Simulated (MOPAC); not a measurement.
Job for MOPAC: PM7 on C3H4 (SMILES C=C=C).

```
PM7 1SCF PRECISE CHARGE=0 THREADS=1
C3H4

C     -0.85234938 1     1.01297700 1     4.19454336 1
C     -0.10030669 1    -0.04329079 1     4.28953001 1
C      0.65470190 1    -1.09846285 1     4.36981294 1
H     -1.90725263 1     0.93422885 1     3.95876080 1
H     -0.44849264 1     2.00756403 1     4.34393191 1
H      0.79387858 1    -1.62325927 1     5.30792655 1
H      1.17000883 1    -1.48609558 1     3.49831372 1
```

It printed:

```
*******************************************************************************
 **                                                                           **
 **                              MOPAC v23.2.5                                **
 **                                                                           **
 *******************************************************************************
 ** MOPAC's Digital Object Identifier: https://doi.org/10.5281/zenodo.6511958 **
 **                                                                           **
 ** Please cite the open-source release paper for use of this MOPAC version:  **
 ** J. E. Moussa and J. J. P. Stewart (2026)                                  **
 ** MOPAC: An open-source semiempirical molecular orbital program             **
 ** J. Open Source Softw., 11(119), 8025, https://doi.org/10.21105/joss.08025 **
 *******************************************************************************

                              PM7 CALCULATION RESULTS

 *******************************************************************************
 *  PM7        - The PM7 Hamiltonian to be used
 *
 *
 *
 *                 CHARGE ON SYSTEM = 0
 *
 *
 *
 *  PRECISE    - TIGHTER CRITERIA TO BE USED
 *  1SCF       - DO 1 SCF AND THEN STOP
 *  THREADS=1  - MULTI-THREADING NOT USED
 *  T=         - A TIME OF 172800.0 SECONDS REQUESTED
 *  DUMP=N     - RESTART FILE WRITTEN EVERY 7200.0 SECONDS REQUESTED
 *******************************************************************************
PM7 1SCF PRECISE CHARGE=0 THREADS=1
 C3H4

   ATOM   CHEMICAL          X               Y               Z
  NUMBER   SYMBOL      (ANGSTROMS)     (ANGSTROMS)     (ANGSTROMS)

     1       C         -0.85234938  *   1.01297700  *   4.19454336  *
     2       C         -0.10030669  *  -0.04329079  *   4.28953001  *
     3       C          0.65470190  *  -1.09846285  *   4.36981294  *
     4       H         -1.90725263  *   0.93422885  *   3.95876080  *
     5       H         -0.44849264  *   2.00756403  *   4.34393191  *
     6       H          0.79387858  *  -1.62325927  *   5.30792655  *
     7       H          1.17000883  *  -1.48609558  *   3.49831372  *



          CARTESIAN COORDINATES

    NO.       ATOM           X           Y           Z

     1         C         -0.8523      1.0130      4.1945
     2         C         -0.1003     -0.0433      4.2895
     3         C          0.6547     -1.0985      4.3698
     4         H         -1.9073      0.9342      3.9588
     5         H         -0.4485      2.0076      4.3439
     6         H          0.7939     -1.6233      5.3079
     7         H          1.1700     -1.4861      3.4983

 General Reference for PM7:
 "Optimization of Parameters for Semiempirical Methods VI: More Modifications to the
 NDDO Approximations and Re-optimization of Parameters", J. J. P. Stewart, J. Mol. Mod., 1:32, 19 (2013)
 https://link.springer.com/article/10.1007/s00894-012-1667-x

           Empirical Formula: C3 H4  =     7 atoms



      MOLECULAR POINT GROUP   :   D2d


      RHF CALCULATION, NO. OF DOUBLY OCCUPIED LEVELS = 8


 -------------------------------------------------------------------------------
 PM7 1SCF PRECISE CHARGE=0 THREADS=1
 C3H4



     1SCF WAS SPECIFIED, SO BFGS WAS NOT USED
     SCF FIELD WAS ACHIEVED


                              PM7 CALCULATION
                                                       MOPAC v23.2.5 Linux




          FINAL HEAT OF FORMATION =         42.10302 KCAL/MOL =     176.15903 KJ/MOL


          COSMO AREA              =         87.17 SQUARE ANGSTROMS
          COSMO VOLUME            =         68.37 CUBIC ANGSTROMS

          IONIZATION POTENTIAL    =         10.423714 EV
          HOMO LUMO ENERGIES (EV) =        -10.424  0.964
          NO. OF FILLED LEVELS    =          8
          MOLECULAR WEIGHT        =         40.0646         POINT GROUP:  D2d

          MOLECULAR DIMENSIONS (Angstroms)

            Atom       Atom       Distance
            H     6    H     4     3.95691
            H     5    H     7     2.46721
            H     5    H     4     1.30967


          SCF CALCULATIONS        =          1





   ATOM   CHEMICAL          X               Y               Z
  NUMBER   SYMBOL      (ANGSTROMS)     (ANGSTROMS)     (ANGSTROMS)

     1       C         -0.85234938  *   1.01297700  *   4.19454336  *
     2       C         -0.10030669  *  -0.04329079  *   4.28953001  *
     3       C          0.65470190  *  -1.09846285  *   4.36981294  *
     4       H         -1.90725263  *   0.93422885  *   3.95876080  *
     5       H         -0.44849264  *   2.00756403  *   4.34393191  *
     6       H          0.79387858  *  -1.62325927  *   5.30792655  *
     7       H          1.17000883  *  -1.48609558  *   3.49831372  *

                             CARTESIAN COORDINATES

   1    C       -0.852349380     1.012977000     4.194543360
   2    C       -0.100306690    -0.043290790     4.289530010
   3    C        0.654701900    -1.098462850     4.369812940
   4    H       -1.907252630     0.934228850     3.958760800
   5    H       -0.448492640     2.007564030     4.343931910
   6    H        0.793878580    -1.623259270     5.307926550
   7    H        1.170008830    -1.486095580     3.498313720


           Empirical Formula: C3 H4  =     7 atoms



      MOLECULAR POINT GROUP   :   D2d


                  EIGENVALUES
 -27.56967 -24.59547 -17.97180 -15.36662 -15.36176 -14.81588 -10.42488 -10.42371
   0.96396   0.96475   5.25019   5.52466   5.93325   5.93422   6.16413   6.78627


              NET ATOMIC CHARGES AND DIPOLE CONTRIBUTIONS

  ATOM NO.   TYPE          CHARGE      No. of ELECS.   s-Pop       p-Pop
    1          C          -0.394333        4.3943     1.07787     3.31647
    2          C           0.085937        3.9141     1.11616     2.79791
    3          C          -0.394208        4.3942     1.07801     3.31620
    4          H           0.175615        0.8244     0.82439
    5          H           0.175616        0.8244     0.82438
    6          H           0.175643        0.8244     0.82436
    7          H           0.175731        0.8243     0.82427
 DIPOLE           X         Y         Z       TOTAL
 POINT-CHG.     0.004     0.001    -0.014     0.014
 HYBRID        -0.001     0.001     0.002     0.002
 SUM            0.003     0.002    -0.012     0.013


          ATOMIC ORBITAL ELECTRON POPULATIONS

     Atom    s        px        py        pz
    1  C   1.07787   1.11021   1.07174   1.13452
    2  C   1.11616   0.93288   0.95409   0.91094
    3  C   1.07801   1.10044   1.06707   1.14869
    4  H   0.82439
    5  H   0.82438
    6  H   0.82436
    7  H   0.82427

 **********************
 *                    *
 * JOB ENDED NORMALLY *
 *                    *
 **********************




 == MOPAC DONE ==
```

The run finished.

Cost: very roughly 0.03 core-seconds.
